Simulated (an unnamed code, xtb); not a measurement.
Pulling on the Mg1–I3 bond in FIMg (SMILES [F][Mg][I]) (multiplicity 1 held, fragments rigid). Energies count from the point at 2.532 Å.
Geometry at that point (charge 0, multiplicity 1):
```xyz
3

Mg     0.00000     0.00000    -1.60063
F      0.00000     0.00000    -3.35144
I      0.00000     0.00000     0.93152
```

```json
[
 {"level": "GFN2-xTB", "energy at R = 8.103 Å (kcal/mol)": "64.22", "cost": "-"},
 {"level": "R-HF/def2-TZVPPD", "energy at R = 8.103 Å (kcal/mol)": "129.64", "cost": "-"},
 {"level": "U-HF/def2-TZVPPD", "energy at R = 8.103 Å (kcal/mol)": "63.11", "cost": "-"},
 {"level": "U-PBE/def2-TZVPPD", "energy at R = 8.103 Å (kcal/mol)": "79.05", "cost": "-"},
 {"level": "R-r2SCAN/def2-TZVPPD", "energy at R = 8.103 Å (kcal/mol)": "97.68", "cost": "×3"},
 {"level": "U-wB97X-V/def2-TZVPPD", "energy at R = 8.103 Å (kcal/mol)": "85.64", "cost": "-"},
 {"level": "U-SCS-MP2/def2-TZVPPD", "energy at R = 8.103 Å (kcal/mol)": "82.01", "cost": "-"},
 {"level": "U-CCSD/def2-TZVPPD", "energy at R = 8.103 Å (kcal/mol)": "80.77", "cost": "-"},
 {"level": "U-CCSD(T)/def2-TZVPPD", "energy at R = 8.103 Å (kcal/mol)": "82.09", "cost": "-"},
 {"level": "CASSCF(6,4)/def2-TZVPPD", "energy at R = 8.103 Å (kcal/mol)": "71.09", "cost": "-"},
 {"level": "SC-NEVPT2 on CASSCF(6,4)/def2-TZVPPD", "energy at R = 8.103 Å (kcal/mol)": "83.89", "cost": "-"},
 {"level": "FIC-NEVPT4(SD) on CASSCF(6,4)/def2-TZVPPD", "energy at R = 8.103 Å (kcal/mol)": "81.90", "cost": "-"},
 {"level": "FIC-MRCISD on CASSCF(6,4)/def2-TZVPPD", "energy at R = 8.103 Å (kcal/mol)": "79.26", "cost": "-"},
 {"level": "FIC-MRCISD+Q on CASSCF(6,4)/def2-TZVPPD", "energy at R = 8.103 Å (kcal/mol)": "81.39", "cost": "-"}
]
```

The rows run from 63.11 (U-HF/def2-TZVPPD) to 129.64 kcal/mol (R-HF/def2-TZVPPD). In def2-TZVPPD the value moves U-HF 63.11, U-CCSD 80.77, U-CCSD(T) 82.09, a shift of 18.98 from U-HF to U-CCSD(T).

Restricted levels (R-, RO-) in cc, def2 and unpolarised 6-31G sets keep to the state of the molecule at rest. Unrestricted levels (U-) break spin symmetry where that is lower. Active spaces are followed from a long bond inwards. Levels need not reach the same state.

Correlated levels freeze the cores. Filled d and f shells under p-block atoms count as core.

Doubts at one or more of the structures used: a restricted determinant that unrestricted orbitals would lower (R-HF/def2-TZVPPD, R-r2SCAN/def2-TZVPPD); a spin-contaminated determinant (U-HF/def2-TZVPPD, U-PBE/def2-TZVPPD, U-wB97X-V/def2-TZVPPD, U-SCS-MP2/def2-TZVPPD, U-CCSD/def2-TZVPPD, U-CCSD(T)/def2-TZVPPD); active orbitals that take no part (CASSCF(6,4)/def2-TZVPPD, SC-NEVPT2 on CASSCF(6,4)/def2-TZVPPD, FIC-NEVPT4(SD) on CASSCF(6,4)/def2-TZVPPD, FIC-MRCISD on CASSCF(6,4)/def2-TZVPPD, FIC-MRCISD+Q on CASSCF(6,4)/def2-TZVPPD).

Programs: unnamed code; xtb for the GFN methods.  In def2 rows elements past Kr take small-core potentials, without spin–orbit coupling. The GFN methods have no spin term and hold the electronic entropy of 300 K.

Costs are rough ratios of core time to R-PBE/def2-TZVPPD (about 5 s over the structures, on one shared machine); a dash marks a level with no comparable run of its own.
